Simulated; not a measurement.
Space group Fddd, origin choice 1 (No. 70); a = 5.115 Å, b = 8.698 Å, c = 8.983 Å, α = β = γ = 90.00°

```
atom  site  symmetry       x       y       z
----  ----  --------  ------  ------  ------
Si     16f       .2.  0.0000  0.3450  0.0000
Zr      8a       222  0.0000  0.0000  0.0000
```

All Si atoms are moved by 0.15 Å along [111], the rest is kept.

Task: Give the symmetry of the changed crystal and its independent sites.

Result: Triclinic, point group 1 (order 1, from 8), Pearson symbol aP6. Sites in one of the equivalent settings:

Space group P1 (No. 1); a = b = 5.0453 Å, c = 5.1688 Å, α = β = 104.53°, γ = 119.08°

```tsv
atom	site	symmetry	x	y	z
Si	1a	1	0.6661	0.3339	0.0222
Si	1a	1	0.3561	0.6439	0.0222
Si	1a	1	0.6061	0.3939	0.5222
Si	1a	1	0.9161	0.0839	0.5222
Zr	1a	1	0.0000	0.0000	0.0000
Zr	1a	1	0.2500	0.7500	0.5000
```

Relaxed structure: PBE, not spin-polarised, no dispersion term. These elements were put into this structure type; it need not be a real phase. Analysis: spglib and pymatgen, 0.01 Å.
